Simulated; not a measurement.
**Step by step: energy change on adding O to slab B from O2 (gas)**

We look at the energy change on adding O to slab B from O2 (gas). Reaction: cell B + 1/2 O2 (gas) → cell A. A negative value means that the right-hand side lies lower.

A: a slab of VN (rock salt, Fm-3m) cut along (100), 13 atoms, oblique cell of 2.91 × 4.12 Å (8.5 Å²), symmetry P4mm within 0.02 Å, 12.5 Å thick under 16 Å of vacuum, in-plane vectors held at the crystal's; planes from bottom to top: VN × 5 | N | V | O, its two faces unlike (dipole correction applied); added, foreign or displaced atoms, above the top plane: O bound to 1 V at 1.56 Å; partly filled levels (a metallic host or states in the gap) with PBE; against B it holds O more, on a cell with two atoms a plane. Spin state of A with PBE: moments up on 2 and down on 1 atoms, net moment 1.1 μB a cell.

B: a slab of VN (rock salt, Fm-3m) cut along (100), 12 atoms, oblique cell of 2.91 × 4.12 Å (8.5 Å²), symmetry P4/nmm within 0.02 Å, 10.6 Å thick under 16 Å of vacuum, in-plane vectors held at the crystal's; planes from bottom to top: VN × 6; all atoms within 0.5 Å of the crystal's sites, in a cell too small to show a reconstruction; partly filled levels (a metallic host or states in the gap) with PBE; spin state with PBE: no moments.

Setting: static, neutral cells (PAW) whose structures rest at the PBE level. The program runs with its PAW set soft_1. Other levels take these structures. The lattices are those relaxed with PBE, so at other levels the solids can be strained, which adds to the spread. A dispersion term (D3(BJ), or D4 for r2SCAN) was computed beside these levels and is taken off wherever the name lacks it. Space groups of crystals are read within 0.01 Å. No Hubbard U is applied. No search over spin orders was made beyond those shown. Cell A has symmetry P4mm within 0.02 Å and got no random move, so less symmetric positions, which may lie lower, weren't tried.

Total energies of the cells in eV, at zero smearing width. They compare only within one column; the weights balance every element.

| cell | atoms | weight | PBE | RPBE |
|---|---|---|---|---|
| A: VN(100) slab with O | 13 | +1 | -20356.84162 | -20393.80797 |
| B: VN(100) slab | 12 | −1 | -19789.49935 | -19824.59855 |
| O2 (gas) | 2 | −1/2 | -1129.95062 | -1133.90065 |

PBE: (-20356.84162) − (-19789.49935) − 1/2 × (-1129.95062) = -2.367 eV.

RPBE: (-20393.80797) − (-19824.59855) − 1/2 × (-1133.90065) = -2.259 eV.

What follows from the PBE value: Per mole of the reaction as written, -2.367 eV × 96.485 = -228.4 kJ.
